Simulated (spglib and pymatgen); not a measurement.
Space group Fm-3m (No. 225); a = 8.402 Å, b = 8.402 Å, c = 8.402 Å, α = 90.00°, β = 90.00°, γ = 90.00°

| atom | site | symmetry | x | y | z |
|---|---|---|---|---|---|
| Ba | 8c | -43m | 0.2500 | 0.2500 | 0.2500 |
| Lu | 4b | m-3m | 0.5000 | 0.5000 | 0.5000 |
| Nb | 4a | m-3m | 0.0000 | 0.0000 | 0.0000 |
| O | 24e | 4m.m | 0.0000 | 0.0000 | 0.2402 |

**Question.** Do the factor-group analysis of the Γ-point phonons.

**Answer.** Point group m-3m, 10 atoms in the primitive cell, 30 modes. Γ = A1g + Eg + T1g + 2T2g + 5T1u + T2u. Acoustic: T1u. IR active: 4T1u. Raman active: A1g + Eg + 2T2g. Silent: T1g + T2u. (Labels as in phonopy's character tables, standard setting.)

Coordinates from mp-12644 of the Materials Project (computed, not measured). Analysis: spglib and pymatgen, 0.01 Å.
